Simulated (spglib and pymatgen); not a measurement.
Tb3GaCo3 in Cmcm

```cif
data_Co12Ga4Tb12
_chemical_formula_sum 'Tb12 Ga4 Co12'
_space_group_name_H-M_alt 'Cmcm'
_space_group_IT_number 63
_space_group_name_Hall '-C 2c 2'
_cell_length_a 4.04229
_cell_length_b 10.07115
_cell_length_c 13.03244
_cell_angle_alpha 90.000
_cell_angle_beta 90.000
_cell_angle_gamma 90.000
loop_
_space_group_symop_operation_xyz
  'x, y, z'
  '-x, -y, -z'
  '-x, -y, z+1/2'
  'x, y, -z+1/2'
  'x, -y, -z'
  '-x, y, z'
  '-x, y, -z+1/2'
  'x, -y, z+1/2'
  'x+1/2, y+1/2, z'
  '-x+1/2, -y+1/2, -z'
  '-x+1/2, -y+1/2, z+1/2'
  'x+1/2, y+1/2, -z+1/2'
  'x+1/2, -y+1/2, -z'
  '-x+1/2, y+1/2, z'
  '-x+1/2, y+1/2, -z+1/2'
  'x+1/2, -y+1/2, z+1/2'
loop_
_atom_site_label
_atom_site_type_symbol
_atom_site_symmetry_multiplicity
_atom_site_Wyckoff_symbol
_atom_site_fract_x
_atom_site_fract_y
_atom_site_fract_z
_atom_site_occupancy
Tb1 Tb 8 f 0.00000 0.20784 0.60458 1
Tb2 Tb 4 c 0.00000 0.50705 0.25000 1
Ga1 Ga 4 b 0.00000 0.50000 0.00000 1
Co1 Co 8 f 0.00000 0.08450 0.09343 1
Co2 Co 4 c 0.00000 0.20764 0.25000 1
```

Q: Decompose the zone-centre vibrations into irreducible representations and say which are IR or Raman active.

A: Point group mmm, 14 atoms in the primitive cell, 42 modes. Γ = 6Ag + 4B1g + 2B2g + 6B3g + 3Au + 8B1u + 8B2u + 5B3u. Acoustic: B1u + B2u + B3u. IR active: 7B1u + 7B2u + 4B3u. Raman active: 6Ag + 4B1g + 2B2g + 6B3g. Silent: 3Au. (Labels as in phonopy's character tables, standard setting.)

The structure is the DFT-relaxed one (GGA, GGA+U or r2SCAN) of Materials Project entry mp-1104279. (spglib and pymatgen; tolerance 0.01 Å.)
